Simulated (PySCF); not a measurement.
Gas-phase reaction: 4 O2 + C4H8 (isobutene) ⇌ 4 HCOOH

Computed with PySCF (xtb for GFN2) and rigid-rotor harmonic-oscillator thermochemistry at 1 bar. Table values come from the NASA 1993 polynomials. † marks an energy on the PBE0/def2-TZVP geometry and frequencies; other levels use their own. MP2 freezes the core. Open shells (unrestricted): O2 (multiplicity 3); the rest are closed-shell singlets. GFN2 has no spin-polarisation term. B3LYP is the form with VWN-RPA correlation. MP2 isn't extrapolated to the basis-set limit; its ΔH°(298 K) is -1469.1 kJ in def2-SVP and -1542.0 kJ in def2-TZVPP. The harmonic model lacks anharmonicity and excited electronic states, which grow with temperature; levels with a mode under 35 cm⁻¹ are left out. Internal rotation in C4H8 (isobutene), HCOOH is treated as a harmonic vibration of one conformer, which makes the entropy rough.

log10 K (1 bar standard state):

| T (K) | table | B3LYP/def2-TZVP† | GFN2-xTB | M06-2X/def2-TZVP† | MP2/def2-TZVPP† | PBE0/def2-QZVP† |
|---|---|---|---|---|---|---|
| 500 | 150.2 | 140.6 | 239.9 | 148.2 | 154.9 | 140.8 |
| 600 | 124.0 | 116.0 | 198.8 | 122.4 | 127.9 | 116.2 |
| 800 | 91.4 | 85.3 | 147.4 | 90.1 | 94.3 | 85.5 |
| 1400 | 49.7 | 45.8 | 81.2 | 48.5 | 50.9 | 45.9 |
| 1800 | 37.4 | 34.0 | 61.6 | 36.1 | 38.0 | 34.1 |
Ten kJ in ΔG° is worth 1.04 decades in K at 500 K and 0.29 at 1800 K.
